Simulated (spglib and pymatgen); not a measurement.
```cif
data_BiNi9S8Te
_chemical_formula_sum 'Ni9 Bi1 Te1 S8'
_space_group_name_H-M_alt 'P4/mmm'
_space_group_IT_number 123
_space_group_name_Hall '-P 4 2'
_cell_length_a 7.31669
_cell_length_b 7.31669
_cell_length_c 5.35563
_cell_angle_alpha 90.000
_cell_angle_beta 90.000
_cell_angle_gamma 90.000
loop_
_atom_site_label
_atom_site_type_symbol
_atom_site_symmetry_multiplicity
_atom_site_Wyckoff_symbol
_atom_site_fract_x
_atom_site_fract_y
_atom_site_fract_z
_atom_site_occupancy
Ni1 Ni 1 b 0.00000 0.00000 0.50000 1
Ni2 Ni 8 t 0.18073 0.50000 0.24865 1
Bi1 Bi 1 a 0.00000 0.00000 0.00000 1
Te1 Te 1 d 0.50000 0.50000 0.50000 1
S1 S 4 m 0.00000 0.31510 0.50000 1
S2 S 4 j 0.27151 0.27151 0.00000 1
```

Question: Which lines does a powder of this crystal give with Co Kα radiation (λ = 1.79026 Å)?

Answer: Simulated powder pattern, Co Kα, λ = 1.79026 Å (kinematic, ideal powder, no thermal factors, no anomalous dispersion; the 30 strongest lines at most, above 1 %, up to 2θ = 90°):

```json
[
 {"2θ (°)": "19.93", "d (Å)": "5.174", "I/Imax (%)": "12", "hkl": "(110)"},
 {"2θ (°)": "23.91", "d (Å)": "4.322", "I/Imax (%)": "47", "hkl": "(101)"},
 {"2θ (°)": "28.33", "d (Å)": "3.658", "I/Imax (%)": "57", "hkl": "(200)"},
 {"2θ (°)": "31.75", "d (Å)": "3.272", "I/Imax (%)": "84", "hkl": "(210)"},
 {"2θ (°)": "34.47", "d (Å)": "3.021", "I/Imax (%)": "9.0", "hkl": "(201)"},
 {"2θ (°)": "37.40", "d (Å)": "2.792", "I/Imax (%)": "100", "hkl": "(211)"},
 {"2θ (°)": "41.70", "d (Å)": "2.515", "I/Imax (%)": "31", "hkl": "(102)"},
 {"2θ (°)": "44.22", "d (Å)": "2.378", "I/Imax (%)": "80", "hkl": "(112)"},
 {"2θ (°)": "45.20", "d (Å)": "2.329", "I/Imax (%)": "12", "hkl": "(221)"},
 {"2θ (°)": "45.52", "d (Å)": "2.314", "I/Imax (%)": "73", "hkl": "(310)"},
 {"2θ (°)": "47.57", "d (Å)": "2.220", "I/Imax (%)": "7.1", "hkl": "(301)"},
 {"2θ (°)": "48.95", "d (Å)": "2.161", "I/Imax (%)": "7.6", "hkl": "(202)"},
 {"2θ (°)": "51.18", "d (Å)": "2.072", "I/Imax (%)": "10", "hkl": "(212)"},
 {"2θ (°)": "56.29", "d (Å)": "1.898", "I/Imax (%)": "10", "hkl": "(321)"},
 {"2θ (°)": "57.52", "d (Å)": "1.861", "I/Imax (%)": "67", "hkl": "(222)"},
 {"2θ (°)": "58.60", "d (Å)": "1.829", "I/Imax (%)": "33", "hkl": "(400)"},
 {"2θ (°)": "59.53", "d (Å)": "1.803", "I/Imax (%)": "72", "hkl": "(302)"},
 {"2θ (°)": "60.59", "d (Å)": "1.775", "I/Imax (%)": "6.8", "hkl": "(410)"},
 {"2θ (°)": "61.50", "d (Å)": "1.751", "I/Imax (%)": "16", "hkl": "(312)"},
 {"2θ (°)": "62.54", "d (Å)": "1.725", "I/Imax (%)": "48", "hkl": "(330)"},
 {"2θ (°)": "64.20", "d (Å)": "1.684", "I/Imax (%)": "14", "hkl": "(411)"},
 {"2θ (°)": "67.21", "d (Å)": "1.617", "I/Imax (%)": "6.1", "hkl": "(322)"},
 {"2θ (°)": "69.67", "d (Å)": "1.567", "I/Imax (%)": "16", "hkl": "(213)"},
 {"2θ (°)": "72.69", "d (Å)": "1.510", "I/Imax (%)": "7.3", "hkl": "(402)"},
 {"2θ (°)": "78.71", "d (Å)": "1.412", "I/Imax (%)": "8.4", "hkl": "(431)+(501)"},
 {"2θ (°)": "79.76", "d (Å)": "1.396", "I/Imax (%)": "19", "hkl": "(422)"},
 {"2θ (°)": "82.42", "d (Å)": "1.359", "I/Imax (%)": "11", "hkl": "(520)"},
 {"2θ (°)": "83.91", "d (Å)": "1.339", "I/Imax (%)": "13", "hkl": "(004)"},
 {"2θ (°)": "85.64", "d (Å)": "1.317", "I/Imax (%)": "16", "hkl": "(521)"},
 {"2θ (°)": "88.39", "d (Å)": "1.284", "I/Imax (%)": "15", "hkl": "(432)+(502)"}
]
```

Coordinates from mp-1189904 of the Materials Project (computed, not measured). Worked out with spglib and pymatgen to 0.01 Å.
